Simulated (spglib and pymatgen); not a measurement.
# K₂Na₃TlO₄: one structure

Space group Pnnm (No. 58); a = 9.2210 Å, b = 9.5324 Å, c = 7.6709 Å, α = β = γ = 90.00°

```json
[
 {"atom": "K", "site": "4f", "symmetry": "..2", "x": "0.5000", "y": "0.0000", "z": "0.2464"},
 {"atom": "K", "site": "4g", "symmetry": "..m", "x": "0.2364", "y": "0.2498", "z": "0.0000"},
 {"atom": "Na", "site": "8h", "symmetry": "1", "x": "0.4832", "y": "0.3491", "z": "0.2494"},
 {"atom": "Na", "site": "4g", "symmetry": "..m", "x": "0.7601", "y": "0.0844", "z": "0.0000"},
 {"atom": "Tl", "site": "4g", "symmetry": "..m", "x": "0.2274", "y": "0.1206", "z": "0.5000"},
 {"atom": "O", "site": "4g", "symmetry": "..m", "x": "0.5474", "y": "0.2219", "z": "0.0000"},
 {"atom": "O", "site": "8h", "symmetry": "1", "x": "0.1980", "y": "0.0155", "z": "0.2541"},
 {"atom": "O", "site": "4g", "symmetry": "..m", "x": "0.0604", "y": "0.7239", "z": "0.0000"}
]
```

**Question.** Treat the ions as point charges K +1, Na +1, Tl +3, O -2: what are the Madelung potentials and the lattice sum per formula unit?

**Answer.** Ewald energy -149.82 eV per K2Na3TlO4 (-14455 kJ/mol). Potentials: K (4f) -9.53 V, K (4g) -8.79 V, Na (8h) -12.11 V, Na (4g) -12.90 V, Tl (4g) -27.55 V, O (4g at 0.547, 0.222, 0.000) 19.80 V, O (8h) 20.46 V, O (4g at 0.060, 0.724, 0.000) 20.07 V (zero of potential: the cell average). This is the point-charge term alone, without repulsion, polarisation or covalency.

Coordinates from mp-17375 of the Materials Project (computed, not measured). By spglib and pymatgen, symprec 0.01 Å.
